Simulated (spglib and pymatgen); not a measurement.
Film: Zr5Ir3, P6₃/mcm (No. 193), a = b = 8.0426 Å, c = 5.5213 Å, α = β = 90.00°, γ = 120.00°.

Substrate: Si, Fd-3m, origin choice 1 (No. 227), a = b = c = 5.4437 Å, α = β = γ = 90.00°; face (111).

**Question.** How well do low-index faces of Zr5Ir3 match Si (111)? Give a small common cell within about 3 % in length and 1 % in angle.

**Answer.** Several could match; the one computed here: lattice matching after Zur and McGill, cells up to 250 Å², about 3 % in length and 1 % in angle, strain as put on the film; geometry alone, chemistry at the interface ignored.

```json
[
 {"film face": "(001)", "film meshes": "3", "substrate meshes": "13", "area (Å²)": "166.8", "side 1 (Å)": "13.88", "side 2 (Å)": "13.88", "angle (°)": "60.0", "strain 1 (%)": "-0.4", "strain 2 (%)": "-0.4"},
 {"film face": "(100)", "film meshes": "none", "substrate meshes": "–", "area (Å²)": "–", "side 1 (Å)": "–", "side 2 (Å)": "–", "angle (°)": "–", "strain 1 (%)": "–", "strain 2 (%)": "–"},
 {"film face": "(110)", "film meshes": "none", "substrate meshes": "–", "area (Å²)": "–", "side 1 (Å)": "–", "side 2 (Å)": "–", "angle (°)": "–", "strain 1 (%)": "–", "strain 2 (%)": "–"},
 {"film face": "(101)", "film meshes": "none", "substrate meshes": "–", "area (Å²)": "–", "side 1 (Å)": "–", "side 2 (Å)": "–", "angle (°)": "–", "strain 1 (%)": "–", "strain 2 (%)": "–"}
]
```

Si: The structure is the DFT-relaxed one (GGA, GGA+U or r2SCAN) of Materials Project entry mp-149.

The structure is the DFT-relaxed one (GGA, GGA+U or r2SCAN) of Materials Project entry mp-1188697. Worked out with spglib and pymatgen to 0.01 Å.
